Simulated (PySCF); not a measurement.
Gas-phase reaction: SnF₄ + 4 Cl = SnCl₄ + 2 F₂

Energies from PySCF, thermal terms from the rigid-rotor harmonic-oscillator model, ideal gas at 1 bar. † marks an energy on the PBE0/def2-TZVP geometry and frequencies. MP2 freezes the core. Open shells (unrestricted): Cl (multiplicity 2); the rest are closed-shell singlets. Spin-orbit splitting is ignored; it lowers the true energy and changes the entropy of Cl. Sn: scalar-relativistic def2 core potential, no spin-orbit coupling. MP2 isn't extrapolated to the basis-set limit.

PBE0/def2-QZVP† gives ΔH°(298 K) = 81 kJ.

Task: What do r2SCAN/def2-TZVP†, MP2/def2-SVP†, ωB97M-V/def2-TZVP† give?

Result: r2SCAN/def2-TZVP†: 64 kJ; MP2/def2-SVP†: 168 kJ; ωB97M-V/def2-TZVP†: 63 kJ. For scale, ΔH°(298 K) is 81 kJ at this level, 63 kJ at ωB97M-V/def2-TZVP†, and runs from -212 to 469 kJ over the 18 levels computed.
